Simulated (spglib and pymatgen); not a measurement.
**RbIn$_{4}$ structure problem**

A powder of RbIn4 is tetragonal.

Simulated powder pattern, Cu Kα, λ = 1.54184 Å (kinematic, ideal powder, no thermal factors, no anomalous dispersion; the 18 strongest lines at most, above 1 %, up to 2θ = 90°):

```
2θ (°)  I/Imax (%)
------  ----------
13.91           15
19.28           18
27.71           42
29.17          100
36.39           68
38.26           53
39.82           31
46.34           20
50.31          8.8
52.40           23
55.04           23
61.10           23
66.71           20
70.37           16
79.45          7.7
80.24          9.3
81.89           11
88.55           10
```

Question: What lattice and cell parameters give these lines?

Answer: Centring I, a = 4.938 Å, b = 4.938 Å, c = 12.735 Å, α = 90.00°, β = 90.00°, γ = 90.00°. Lines: 13.91° (002), 19.28° (101), 27.71° (103), 29.17° (112), 36.39° (200), 38.26° (114), 39.82° (105), 46.34° (213), 50.31° (116), 52.40° (220), 55.04° (215), 61.10° (312), 66.71° (314), 70.37° (208), 79.45° (325), 80.24° (1 1 10), 81.89° (228), 88.55° (420). The structure behind the pattern has space group I4/mmm (No. 139); the lines alone need not fix it.

Coordinates from mp-21477 of the Materials Project (computed, not measured). Analysis: spglib and pymatgen, 0.01 Å.
